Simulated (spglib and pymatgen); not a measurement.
**Li3LaSb2 structure problem**

The cell below is in an arbitrary setting: basis, origin, orientation and order of atoms are not standard.

```xyz
6
Lattice="-6.9569 4.0166 -7.4738 2.3190 -4.0166 7.4738 4.6379 0.0000 7.4738" Properties=species:S:1:pos:R:3 pbc="T T T"
La     5.6996    -3.2038    12.2602
Li    -5.8952     3.4905    -5.3561
Li    -1.2573     0.8128     1.0495
Li     3.3806    -1.8649     7.4549
Sb     3.3806    -1.8649    10.3271
Sb     1.0617    -0.5261     6.7194
```

Task: Find the space group, the conventional cell and the occupied Wyckoff positions.

Result: Trigonal, point group -3m, Pearson symbol hP6; the primitive cell holds 6 atoms. Sites, in one of the equivalent choices of origin:

Space group P-3m1 (No. 164); a = 4.638 Å, b = 4.638 Å, c = 7.474 Å, α = 90.00°, β = 90.00°, γ = 120.00°

| atom | site | symmetry | x | y | z |
|---|---|---|---|---|---|
| Li | 1b | -3m. | 0.0000 | 0.0000 | 0.5000 |
| Li | 2d | 3m. | 0.6667 | 0.3333 | 0.3571 |
| La | 1a | -3m. | 0.0000 | 0.0000 | 0.0000 |
| Sb | 2d | 3m. | 0.3333 | 0.6667 | 0.2586 |

Structure: Materials Project mp-8405, relaxed with DFT. Analysis: spglib and pymatgen, 0.01 Å.
